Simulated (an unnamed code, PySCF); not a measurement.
Gas-phase reaction in SMILES: [CH3][Ge]([CH3])([CH3])[F] → [CH3] (CH3) + [CH3][Ge]([CH3])[F] (the C-Ge bond at the site shown breaks; other sites are not compared here)
Geometries: B3LYP-D3(BJ)/def2-TZVP minima from the unnamed code.

Quantity: bond dissociation energy (enthalpy at 298 K, with B3LYP-D3(BJ) rigid-rotor harmonic-oscillator terms from PySCF), in eV. Correlated levels leave the core frozen unless marked. UHF or UKS for open shells. Spin-orbit coupling is left out. Frozen are the shells of the preceding noble gas and the d and f shells that filled before the atom's block. No relativistic terms. Basis-set limits of correlation are two-point, X^-3; Hartree-Fock from the larger set.

```tsv
level	program	bond dissociation energy (eV)
HF/6-31G*	unnamed code	2.59
PBE-D4/def2-TZVPD	unnamed code + dftd4	3.45
```

Q: Estimate the value at CCSD(T)/CBS(cc-pVTZ,cc-pVQZ) as computed with the unnamed code.

A: 3.63 eV
